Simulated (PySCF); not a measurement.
Gas-phase reaction: 2 TiCl4 + N2H2 + 2 H2 = 2 TiCl4.NH3

Energies from PySCF (xtb for GFN2), thermal terms from the rigid-rotor harmonic-oscillator model, ideal gas at 1 bar. † marks an energy on the PBE0/def2-TZVP geometry and frequencies; other levels use their own. MP2 and CCSD(T) freeze the core. 6-31G* has spherical d functions here. All species are closed-shell singlets. B3LYP is the form with VWN-RPA correlation. Adducts (TiCl4.NH3) have no counterpoise correction, and HF, PBE, BLYP, B3LYP and PBE0 lack dispersion. TiCl4.NH3: computed as isolated molecules; such fragments, hydroxides, amides, oligomers or adducts are transient or little studied in the gas. MP2 isn't extrapolated to the basis-set limit. CCSD(T) isn't extrapolated to the basis-set limit. Warning, large T1 diagnostic: TiCl4, TiCl4.NH3 (CCSD(T)/def2-SVP†).

| level | ΔH°(298 K), kJ |
|---|---|
| B3LYP/def2-TZVP† | -365 |
| CCSD(T)/def2-SVP† | (withheld) |
| GFN2-xTB | -535 |
| HF/6-31G* | -437 |
| M06-2X/def2-TZVP† | (withheld) |
| MP2/def2-SVP† | (withheld) |
| PBE/def2-SVP | -415 |
| PBE0/def2-SVP† | -453 |
| PBE0/def2-TZVP | -417 |
| r2SCAN/def2-TZVP† | -419 |
| LDA/def2-TZVP† | (withheld) |

Some entries are withheld; supply them.


- CCSD(T)/def2-SVP†, ΔH°(298 K), kJ: -423
- M06-2X/def2-TZVP†, ΔH°(298 K), kJ: -437
- MP2/def2-SVP†, ΔH°(298 K), kJ: -439
- LDA/def2-TZVP†, ΔH°(298 K), kJ: -502
